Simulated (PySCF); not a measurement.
Gas-phase reaction: 5 H3SiNH2 = 5 NH3 + Si + i-Si4H10

Energies from PySCF, thermal terms from the rigid-rotor harmonic-oscillator model, ideal gas at 1 bar. † marks an energy on the PBE0/def2-TZVP geometry and frequencies; other levels use their own. MP2 freezes the core. Open shells (unrestricted): Si (multiplicity 3); the rest are closed-shell singlets. Spin-orbit splitting is ignored; it lowers the true energy and changes the entropy of Si. B3LYP is the form with VWN-RPA correlation. H3SiNH2: computed as isolated molecules; such fragments, hydroxides, amides, oligomers or adducts are transient or little studied in the gas. MP2 isn't extrapolated to the basis-set limit.

B3LYP/def2-TZVP† gives ΔH°(298 K) = 617 kJ.

Question: What do PBE/def2-SVP, MP2/def2-SVP†, PBE0/def2-TZVP give?

Answer: PBE/def2-SVP: 563 kJ; MP2/def2-SVP†: 591 kJ; PBE0/def2-TZVP: 583 kJ. For scale, ΔH°(298 K) is 617 kJ at this level, 645 kJ at ωB97M-V/def2-TZVP†, and runs from 551 to 667 kJ over the 17 levels computed.
